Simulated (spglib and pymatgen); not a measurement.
# Ce(FeSi)2 structure problem

A powder of Ce(FeSi)2 is tetragonal.

Simulated powder pattern, Ag Kα, λ = 0.560885 Å (kinematic, ideal powder, no thermal factors, no anomalous dispersion; the 18 strongest lines at most, above 1 %, up to 2θ = 30°):

```csv
2θ (°),I/Imax (%)
8.74,45
11.38,7.0
13.04,60
13.28,100
13.69,15
16.12,47
18.36,14
18.95,15
20.79,33
21.21,17
22.87,17
23.59,24
24.98,14
26.42,7.9
26.54,25
26.75,8.1
27.58,4.2
29.87,3.9
```

What lattice and cell parameters give these lines?

Centring I, a = b = 4.0004 Å, c = 9.4130 Å, α = β = γ = 90.00°. Lines: 8.74° (101), 11.38° (110), 13.04° (103), 13.28° (112), 13.69° (004), 16.12° (200), 18.36° (211), 18.95° (105), 20.79° (213), 21.21° (204), 22.87° (220), 23.59° (116), 24.98° (215), 26.42° (303), 26.54° (312), 26.75° (224), 27.58° (008), 29.87° (305). The structure behind the pattern has space group I4/mmm (No. 139); the lines alone need not fix it.

Structure: Materials Project mp-3035, relaxed with DFT. Worked out with spglib and pymatgen to 0.01 Å.
